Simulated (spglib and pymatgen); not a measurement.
Space group P2₁/c (No. 14); a = 6.786 Å, b = 7.732 Å, c = 13.504 Å, α = 90.00°, β = 91.77°, γ = 90.00°

```tsv
atom	site	symmetry	x	y	z
Zr	2b	-1	0.5000	0.5000	0.5000
Hg	4e	1	0.0069	0.7056	0.2609
Hg	2c	-1	0.0000	0.0000	0.5000
Se	4e	1	0.1790	0.4629	0.1690
Cl	4e	1	0.1908	0.3511	0.4418
Cl	4e	1	0.6366	0.2781	0.0656
Cl	4e	1	0.6485	0.4495	0.3359
```

**Question.** List all atoms of the conventional cell.

**Answer.** 24 atoms, in fractional coordinates:

```json
[
 {"atom": "Zr", "x": "0.5000", "y": "0.0000", "z": "0.0000"},
 {"atom": "Zr", "x": "0.5000", "y": "0.5000", "z": "0.5000"},
 {"atom": "Hg", "x": "0.0069", "y": "0.7056", "z": "0.2609"},
 {"atom": "Hg", "x": "0.0069", "y": "0.7944", "z": "0.7609"},
 {"atom": "Hg", "x": "0.9931", "y": "0.2056", "z": "0.2391"},
 {"atom": "Hg", "x": "0.9931", "y": "0.2944", "z": "0.7391"},
 {"atom": "Hg", "x": "0.0000", "y": "0.0000", "z": "0.5000"},
 {"atom": "Hg", "x": "0.0000", "y": "0.5000", "z": "0.0000"},
 {"atom": "Se", "x": "0.1790", "y": "0.0371", "z": "0.6690"},
 {"atom": "Se", "x": "0.1790", "y": "0.4629", "z": "0.1690"},
 {"atom": "Se", "x": "0.8210", "y": "0.5371", "z": "0.8310"},
 {"atom": "Se", "x": "0.8210", "y": "0.9629", "z": "0.3310"},
 {"atom": "Cl", "x": "0.1908", "y": "0.1489", "z": "0.9418"},
 {"atom": "Cl", "x": "0.1908", "y": "0.3511", "z": "0.4418"},
 {"atom": "Cl", "x": "0.8092", "y": "0.6489", "z": "0.5582"},
 {"atom": "Cl", "x": "0.8092", "y": "0.8511", "z": "0.0582"},
 {"atom": "Cl", "x": "0.3634", "y": "0.7219", "z": "0.9344"},
 {"atom": "Cl", "x": "0.3634", "y": "0.7781", "z": "0.4344"},
 {"atom": "Cl", "x": "0.6366", "y": "0.2219", "z": "0.5656"},
 {"atom": "Cl", "x": "0.6366", "y": "0.2781", "z": "0.0656"},
 {"atom": "Cl", "x": "0.3515", "y": "0.5505", "z": "0.6641"},
 {"atom": "Cl", "x": "0.3515", "y": "0.9495", "z": "0.1641"},
 {"atom": "Cl", "x": "0.6485", "y": "0.0505", "z": "0.8359"},
 {"atom": "Cl", "x": "0.6485", "y": "0.4495", "z": "0.3359"}
]
```

The structure is the DFT-relaxed one (GGA, GGA+U or r2SCAN) of Materials Project entry mp-570520. By spglib and pymatgen, symprec 0.01 Å.
